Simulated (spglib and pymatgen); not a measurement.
Space group Pnma (No. 62); a = 7.2954 Å, b = 4.4311 Å, c = 8.7054 Å, α = 90.00°, β = 90.00°, γ = 90.00°

```
atom  site  symmetry       x       y       z
----  ----  --------  ------  ------  ------
Yb      4c       .m.  0.0375  0.2500  0.6751
Mg      4c       .m.  0.1377  0.2500  0.0597
Au      4c       .m.  0.2592  0.2500  0.3712
```

### Question
What layers does a cut along (010) meet, and what is the surface unit cell?

### Answer
Surface mesh 7.295 Å × 8.705 Å, angle 90.0°, area 63.51 Å². The stacking repeats (up to a lateral shift) every 4.431 Å. Layers (atoms within 0.1 Å grouped), per mesh:

```json
[
 {"layer": "1", "height (Å)": "0.00", "atoms": "Au2 Mg2 Yb2", "gap to next (Å)": "2.22"},
 {"layer": "2", "height (Å)": "2.22", "atoms": "Au2 Mg2 Yb2", "gap to next (Å)": "2.22"}
]
```

The structure is the DFT-relaxed one (GGA, GGA+U or r2SCAN) of Materials Project entry mp-11080. By spglib and pymatgen, symprec 0.01 Å.
